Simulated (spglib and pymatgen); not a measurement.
# ZnWF6: a form to analyse

Space group R-3, hexagonal axes (No. 148); a = b = 5.0899 Å, c = 14.1680 Å, α = β = 90.00°, γ = 120.00°

```
atom  site  symmetry       x       y       z
----  ----  --------  ------  ------  ------
Zn      3b       -3.  0.0000  0.0000  0.5000
W       3a       -3.  0.0000  0.0000  0.0000
F      18f         1  0.0309  0.3259  0.0837
```

Question: Which lines does a powder of this crystal give with Fe Kα radiation (λ = 1.93735 Å)?

Answer: Simulated powder pattern, Fe Kα, λ = 1.93735 Å (kinematic, ideal powder, no thermal factors, no anomalous dispersion; the 30 strongest lines at most, above 1 %, up to 2θ = 90°):

```csv
2θ (°),d (Å),I/Imax (%),hkl
23.67,4.723,9.5,(0003)
26.61,4.209,23,(1 0 -1 1)
30.00,3.743,100,(0 1 -1 2)
41.08,2.761,36,(1 0 -1 4)
44.75,2.545,19,(1 1 -2 0)
47.96,2.384,4.8,(0 1 -1 5)
48.44,2.361,2.5,(0006)
51.24,2.240,15,(2 -1 -1 3)+(1 1 -2 3)
52.82,2.178,3.7,(0 2 -2 1)
54.81,2.104,14,(2 0 -2 2)
62.35,1.871,16,(0 2 -2 4)
63.56,1.839,2.3,(1 0 -1 7)
67.67,1.740,2.2,(2 0 -2 5)
68.06,1.731,28,(1 1 -2 6)+(2 -1 -1 6)
71.67,1.655,3.6,(3 -1 -2 1)+(2 1 -3 1)
72.24,1.643,7.6,(0 1 -1 8)
73.35,1.622,16,(3 -2 -1 2)+(1 2 -3 2)
79.96,1.508,13,(3 -1 -2 4)+(2 1 -3 4)
81.05,1.491,1.4,(0 2 -2 7)
82.49,1.469,11,(3 0 -3 0)
84.83,1.436,2.7,(3 -2 -1 5)+(1 2 -3 5)
87.33,1.403,2.3,(0 3 -3 3)+(3 0 -3 3)
89.12,1.381,6.3,(2 0 -2 8)
```

Coordinates from mp-1400616 of the Materials Project (computed, not measured). By spglib and pymatgen, symprec 0.01 Å.
